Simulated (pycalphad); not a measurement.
Source of the numbers: pycalphad with the COST 507 light-alloy database (1999); pressure 1 atm. These are 1990s assessments: newer ones move some temperatures and phases. Diffusion is slow at the low end, where real alloys seldom reach equilibrium.

Molar enthalpy of Al-1.753Fe-1.163Mn (wt.%) in equilibrium (SER reference):

```json
[
 {"T (°C)": "1577", "H (kJ/mol)": "56.94", "phases": "liquid"},
 {"T (°C)": "1502", "H (kJ/mol)": "54.54", "phases": "liquid"},
 {"T (°C)": "1427", "H (kJ/mol)": "52.15", "phases": "liquid"},
 {"T (°C)": "1352", "H (kJ/mol)": "49.75", "phases": "liquid"},
 {"T (°C)": "1277", "H (kJ/mol)": "47.36", "phases": "liquid"},
 {"T (°C)": "1202", "H (kJ/mol)": "44.96", "phases": "liquid"},
 {"T (°C)": "1127", "H (kJ/mol)": "42.57", "phases": "liquid"},
 {"T (°C)": "1052", "H (kJ/mol)": "40.18", "phases": "liquid"},
 {"T (°C)": "977", "H (kJ/mol)": "37.79", "phases": "liquid"},
 {"T (°C)": "902", "H (kJ/mol)": "35.41", "phases": "liquid"},
 {"T (°C)": "827", "H (kJ/mol)": "33.02", "phases": "liquid"},
 {"T (°C)": "752", "H (kJ/mol)": "30.63", "phases": "liquid"},
 {"T (°C)": "677", "H (kJ/mol)": "28.09", "phases": "liquid + AL6MN"},
 {"T (°C)": "602", "H (kJ/mol)": "14.42", "phases": "fcc + AL6MN + AL13FE4"},
 {"T (°C)": "527", "H (kJ/mol)": "11.98", "phases": "fcc + AL6MN + AL13FE4"},
 {"T (°C)": "452", "H (kJ/mol)": "9.69", "phases": "fcc + AL6MN"},
 {"T (°C)": "377", "H (kJ/mol)": "7.49", "phases": "fcc + AL6MN"},
 {"T (°C)": "302", "H (kJ/mol)": "5.37", "phases": "fcc + AL6MN"},
 {"T (°C)": "227", "H (kJ/mol)": "3.31", "phases": "fcc + AL6MN"}
]
```

Cooling from 752 °C to 602 °C, across the freezing range, releases 16.2 kJ/mol, or 592 J/g. The slope is 32 J/(mol K) in the liquid and 33 J/(mol K) just below the solidus, where it includes any heat of precipitation. Liquidus 682 °C, solidus 654 °C. Changes were sought between steps of 75 K, so a narrower field can be missed.

Database names, with the compositions (at.%) that they take in these runs: AL6MN: Al 86 Fe 7-9 Mn 6-8; AL13FE4: Al 76 Fe 21 Mn 2.
